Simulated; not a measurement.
**A self-consistent single point of Cr (Im-3m, 2 atoms in the cell) with the unnamed code**

Computed with PBE (plane waves, PAW; the unnamed code).

Input:

Input for the unnamed code:
```yaml
# Cr
crystal:
  lattice:
    - [2.88000000, 0.00000000, 0.00000000]
    - [0.00000000, 2.88000000, 0.00000000]
    - [0.00000000, 0.00000000, 2.88000000]
  atoms:
    - { symbol: Cr, position: [0.00000000, 0.00000000, 0.00000000], spin: 1.5 }
    - { symbol: Cr, position: [0.50000000, 0.50000000, 0.50000000], spin: -1.5 }
basis:
  ecutwfc: 420.0 eV
kpoints:
  mp_grid: { grid: [9, 9, 9] }
hamiltonian:
  xc: pbe
  pseudopotentials: { kind: paw }
magnetization:
  spin_polarized: true
scf:
  occupations: { method: gaussian, width: 0.2 eV }
output:
  forces: true
  eigenvalues: true
  stress: true
```

The program printed (abridged):

```
WARN dft: RAYON_NUM_THREADS=1 ignored (pool sized by the plan → 1); use --threads N
Pseudopotentials: kind: paw
Pseudopotential: Cr, paw, valence charge 14
Crystal: 2 atoms, lattice volume = 23.888 Å³
Basis set: ecut = 420 eV, 461 PW (Γ), exchange–correlation on 40×40×40 points (8 copies of the dense FFT grid, shifted against one another)
Bands: 20, of which v1, the nominal top of the filled ones, is band 14 counted from 1 (13 counted from 0)
Symmetry: 48 space group operations
Space group: Pm-3m (ITA 221), of the structure as read, at distance tolerance 2.9e-5 Å
Magnetic group: BNS 221.97 (UNI 1599), of the structure as read, at distance tolerance 2.9e-5 Å
k-points: 35 of 729
Initial density: superposition of atomic densities (chi_scale 0.1, normalization cell)
Starting moments: Σ|m| = 3 μB on 2 of 2 sites
Starting magnetic order: antiferromagnet; a translation exchanges its spin sublattices: spin-degenerate at every k-point
Initial wavefunctions: pseudopotential atomic-orbital guess
Eigensolver: davidson
Functional: x = pbe(κ = 0.804, μ = 0.2195149727645171), c = pbe(β = 0.06672455060314922)
spin-down is spin-up translated by (0.5, 0.5, 0.5) …
SCF iter   1: F=—  HF=-6760.629723 eV  |F-HF|=—  |Δ(HF+E_count)|=         —  Δρ=1.50e-1 (↑1.50e-1 ↓1.50e-1)  dr2=1.13e1  dr2_m=1.80e0  M=0.000 μB ∫|m|=0.623 μB  β_m=0.30  ethr=3.10e-3  ⟨swp⟩=2.9  Hψ=2312  notcnv=0
Mixer restart at iter 1: flushing history
all-band conjugate gradients solve this SCF's bands
preconditioner: auto → none
SCF iter   2: F=—  HF=-6756.841742 eV  |F-HF|=—  |Δ(HF+E_count)|=    3.79e0  Δρ=8.09e-2 (↑8.09e-2 ↓8.09e-2)  dr2=3.50e0  dr2_m=5.16e-1  M=0.000 μB ∫|m|=0.920 μB  β_m=0.46  ethr=3.10e-3  ⟨swp⟩=2.0  Hψ=1580  notcnv=0  defer=30
SCF iter   3: F=—  HF=-6755.484776 eV  |F-HF|=—  |Δ(HF+E_count)|=    1.36e0  Δρ=2.56e-2 (↑2.56e-2 ↓2.56e-2)  dr2=5.39e-2  dr2_m=1.01e-1  M=0.000 μB ∫|m|=1.705 μB  β_m=0.62  ethr=3.10e-3  ⟨swp⟩=2.2  Hψ=1414  notcnv=0  defer=29
SCF iter   4: F=—  HF=-6755.506885 eV  |F-HF|=—  |Δ(HF+E_count)|=   2.21e-2  Δρ=2.16e-2 (↑2.16e-2 ↓2.16e-2)  dr2=5.34e-2  dr2_m=8.04e-2  M=0.000 μB ∫|m|=2.049 μB  β_m=0.80  ethr=1.92e-4  ⟨swp⟩=2.9  Hψ=1629  notcnv=0  defer=27
SCF iter   5: F=—  HF=-6755.500315 eV  |F-HF|=—  |Δ(HF+E_count)|=   6.57e-3  Δρ=6.55e-3 (↑6.55e-3 ↓6.55e-3)  dr2=4.68e-4  dr2_m=9.15e-3  M=0.000 μB ∫|m|=2.177 μB  β_m=0.89  ethr=1.91e-4  ⟨swp⟩=2.1  Hψ=1191  notcnv=0  defer=27
SCF iter   6: F=—  HF=-6755.499777 eV  |F-HF|=—  |Δ(HF+E_count)|=   5.38e-4  Δρ=2.57e-3 (↑2.57e-3 ↓2.57e-3)  dr2=1.14e-4  dr2_m=1.41e-3  M=0.000 μB ∫|m|=2.260 μB  β_m=0.95  ethr=1.67e-6  ⟨swp⟩=2.0  Hψ=1218  notcnv=0  defer=27
SCF iter   7: F=—  HF=-6755.499740 eV  |F-HF|=—  |Δ(HF+E_count)|=   3.77e-5  Δρ=5.96e-4 (↑5.96e-4 ↓5.96e-4)  dr2=2.34e-6  dr2_m=7.69e-5  M=0.000 μB ∫|m|=2.322 μB  β_m=0.97  ethr=4.06e-7  ⟨swp⟩=2.8  Hψ=1145  notcnv=0  defer=27
SCF iter   8: F=—  HF=-6755.499715 eV  |F-HF|=—  |Δ(HF+E_count)|=   2.52e-5  Δρ=2.35e-5 (↑2.35e-5 ↓2.35e-5)  dr2=4.00e-8  dr2_m=1.06e-7  M=0.000 μB ∫|m|=2.333 μB  β_m=0.99  ethr=8.34e-9  ⟨swp⟩=2.1  Hψ=1204  notcnv=0  defer=27
SCF iter   9: F=—  HF=-6755.499715 eV  |F-HF|=—  |Δ(HF+E_count)|=   4.33e-8  Δρ=8.74e-6 (↑8.74e-6 ↓8.74e-6)  dr2=2.31e-8  dr2_m=9.07e-9  M=0.000 μB ∫|m|=2.331 μB  β_m=0.99  ethr=1.43e-10  ⟨swp⟩=2.0  Hψ=1200  notcnv=0  defer=27
SCF iter  10: F=-6755.499715 eV  HF=-6755.499715 eV  |F-HF|=7.82e-11  |Δ(HF+E_count)|=   5.69e-9  Δρ=7.16e-7 (↑7.16e-7 ↓7.16e-7)  dr2=1.50e-10  dr2_m=6.01e-11  M=0.000 μB ∫|m|=2.331 μB  ethr=8.25e-11  ⟨swp⟩=3.3  Hψ=2533  notcnv=0
SCF 1 converged in 10 iterations: F = -6755.499715 eV  dr2 = 1.50e-10
SCF converged after 10 iterations
Magnetization: 0.0000 μB (14.0000 up, 14.0000 down)
Absolute magnetization: 2.3315 μB (∫|ρ↑−ρ↓|, with the PAW one-centre terms)
Spin contamination: 0.5076 ħ² per cell (⟨S²⟩ above its minimum at these occupations)
Per-site moments (μB) at R_I (Å): [(1.0883017800204524, 1.0288381796959132), (-1.0883017800204524, 1.0288381796959132)]
Free energy (F): -6755.499715 eV
Harris-Foulkes:  -6755.499715 eV  (|F-HF|=7.82e-11)
Internal energy: -6755.482675 eV  (E = F + TS)
E sigma→0 (E₀):  -6755.491195 eV
Entropy (-TS):   -0.017039 eV (-8.520 meV/atom)
Fermi energy:    18.694219 eV
--- Per-component energies (eV) ---
  E_band       = -306.734777
  E_kinetic    = 685.619315
  E_local      = -2410.652529  (includes V_loc(G=0)·N_el)
  E_nonlocal   = 157.490010
  E_hartree    = 1048.388011
  E_xc         = -279.963144
  E_vxc        = -357.159937  (∫ρ·V_xc dr)
  E_paw        = -2390.004123  (= ΣΔE_a)
  E_vpaw       = -478.807618  (= ΣTr[D̂ρ^β])
  E_aug_tail   = 0.000761  (compensation charges beyond the density's cutoff)
  E_ewald      = -3566.360976
  E_smearing   = -0.017039  (= −TS)
  E_closure    = 0.000000  (closes the sum)
  Σ components = -6755.499715   (vs F -6755.499715, Δ=0.00e0)
--- Forces (eV/Å), atoms counted from 1 ---
  atom   1  Cr    -0.00000000    -0.00000000    -0.00000000
  atom   2  Cr     0.00000000     0.00000000     0.00000000
  max |Σ_I F_I| component: 4.09e-29 eV/Å
--- Stress (GPa, compression-positive) ---
       -2.787487      -0.000000       0.000000
        0.000000      -2.787487      -0.000000
        0.000000       0.000000      -2.787487
  P = ⅓ Tr σ = -2.7875 GPa (-27.875 kbar)
  The stress holds the Pulay correction. Without it, at fixed plane waves, as pw.x and ABINIT print it: P = -2.8758 GPa
--- Band table (eV; the first three rows and the last of 70) ---
  k-point 0 ↑: bands = ["-53.5008", "-52.2919", "-24.8205", "-24.8205", "-24.8205", "-23.5328", "-23.5328", "-23.5328", "10.9295", "14.5990", "14.5990", "17.8228", "17.8228", "17.8228", "19.9372", "19.9372", "21.2810", "21.2810", "21.2810", "28.9880"]
  k-point 1 ↑: bands = ["-53.4970", "-52.2926", "-24.8305", "-24.8119", "-24.8119", "-23.5591", "-23.5394", "-23.5394", "11.1919", "14.7338", "14.7405", "17.8049", "17.8049", "17.9052", "19.7562", "20.0057", "20.9544", "20.9544", "21.1796", "27.7901"]
  k-point 2 ↑: bands = ["-53.4872", "-52.2946", "-24.8553", "-24.7898", "-24.7898", "-23.6258", "-23.5563", "-23.5563", "11.9416", "15.0818", "15.1273", "17.7772", "17.7772", "18.1404", "19.2438", "20.1897", "20.2309", "20.2309", "20.8965", "25.5030"]
  k-point 34 ↓: bands = ["-53.4405", "-52.2707", "-24.8870", "-24.8755", "-24.8755", "-23.7204", "-23.7204", "-23.7078", "15.9857", "16.1364", "16.1364", "16.8570", "16.8818", "16.8818", "19.8444", "19.8444", "20.7145", "20.7145", "26.5760", "27.8421"]
```

The run converged in 10 iterations.

The starting cell has typed, rounded lattice constants, without a prior relaxation at this level. The magnetic order is the one reached from the typed start; others were not searched systematically. The unnamed code's pressure includes its estimate of the finite-basis (Pulay) stress.
